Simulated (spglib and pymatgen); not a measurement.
Space group P6₃/mmc (No. 194); a = 6.0160 Å, b = 6.0160 Å, c = 15.0218 Å, α = 90.00°, β = 90.00°, γ = 120.00°

| atom | site | symmetry | x | y | z |
|---|---|---|---|---|---|
| Ba | 4f | 3m. | 0.6667 | 0.3333 | 0.1055 |
| Ba | 2b | -6m2 | 0.0000 | 0.0000 | 0.2500 |
| Pr | 2a | -3m. | 0.0000 | 0.0000 | 0.0000 |
| Ru | 4f | 3m. | 0.3333 | 0.6667 | 0.1669 |
| O | 12k | .m. | 0.1783 | 0.3566 | 0.0940 |
| O | 6h | mm2 | 0.0175 | 0.5088 | 0.2500 |

Problem. How many optical modes are there at Γ, of which symmetry, and which show in IR and Raman spectra?

Solution. Point group 6/mmm, 30 atoms in the primitive cell, 90 modes. Γ = 5A1g + 2A2g + 6B1g + B2g + 6E1g + 8E2g + A1u + 7A2u + 2B1u + 6B2u + 9E1u + 7E2u. Acoustic: A2u + E1u. IR active: 6A2u + 8E1u. Raman active: 5A1g + 6E1g + 8E2g. Silent: 2A2g + 6B1g + B2g + A1u + 2B1u + 6B2u + 7E2u. (Labels as in phonopy's character tables, standard setting.)

Structure: Materials Project mp-16821, relaxed with DFT. Analysis: spglib and pymatgen, 0.01 Å.
